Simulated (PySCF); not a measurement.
Gas-phase reaction: 2 GeH4 + N2 = 2 GeH3 + N2H2

Computed with PySCF and rigid-rotor harmonic-oscillator thermochemistry at 1 bar. † marks an energy on the PBE0/def2-TZVP geometry and frequencies. Open shells (unrestricted): GeH3 (multiplicity 2); the rest are closed-shell singlets. Ge: all electrons, no relativistic terms. GeH3: computed as isolated molecules; such fragments, hydroxides, amides, oligomers or adducts are transient or little studied in the gas.

M06-2X/def2-TZVP† gives ΔH°(298 K) = 446 kJ.

Problem. What do BLYP/def2-TZVP†, PBE0/def2-SVP†, ωB97X-V/def2-TZVP† give?

Solution. BLYP/def2-TZVP†: 452 kJ; PBE0/def2-SVP†: 442 kJ; ωB97X-V/def2-TZVP†: 483 kJ. For scale, ΔH°(298 K) is 446 kJ at this level, 471 kJ at ωB97M-V/def2-TZVP†, and runs from 320 to 504 kJ over the 20 levels computed.
